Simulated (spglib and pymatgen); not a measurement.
Space group P-62c (No. 190); a = 7.8860 Å, b = 7.8860 Å, c = 6.2597 Å, α = 90.00°, β = 90.00°, γ = 120.00°

```json
[
 {"atom": "Ba", "site": "2d", "symmetry": "-6..", "x": "0.6667", "y": "0.3333", "z": "0.2500"},
 {"atom": "Pb", "site": "6h", "symmetry": "m..", "x": "0.1665", "y": "0.3448", "z": "0.2500"},
 {"atom": "O", "site": "2c", "symmetry": "-6..", "x": "0.3333", "y": "0.6667", "z": "0.2500"},
 {"atom": "O", "site": "6g", "symmetry": ".2.", "x": "0.0000", "y": "0.3935", "z": "0.0000"}
]
```

In the conventional cell, repeated periodically, the O atom at (0.3333, 0.6667, 0.2500) of the first cell is removed; no atom relaxes.

Task: What space group results, and how do the sites split?

Result: Hexagonal, point group -6 (order 6, from 12), Pearson symbol hP15. Sites in one of the equivalent settings:

Space group P-6 (No. 174); a = b = 7.8860 Å, c = 6.2597 Å, α = β = 90.00°, γ = 120.00°

| atom | site | symmetry | x | y | z |
|---|---|---|---|---|---|
| Ba | 1e | -6.. | 0.6667 | 0.3333 | 0.0000 |
| Ba | 1d | -6.. | 0.3333 | 0.6667 | 0.5000 |
| Pb | 3j | m.. | 0.1665 | 0.3448 | 0.0000 |
| Pb | 3k | m.. | 0.3448 | 0.1665 | 0.5000 |
| O | 1f | -6.. | 0.6667 | 0.3333 | 0.5000 |
| O | 6l | 1 | 0.6065 | 0.6065 | 0.2500 |

Coordinates from mp-1214389 of the Materials Project (computed, not measured). By spglib and pymatgen, symprec 0.01 Å.
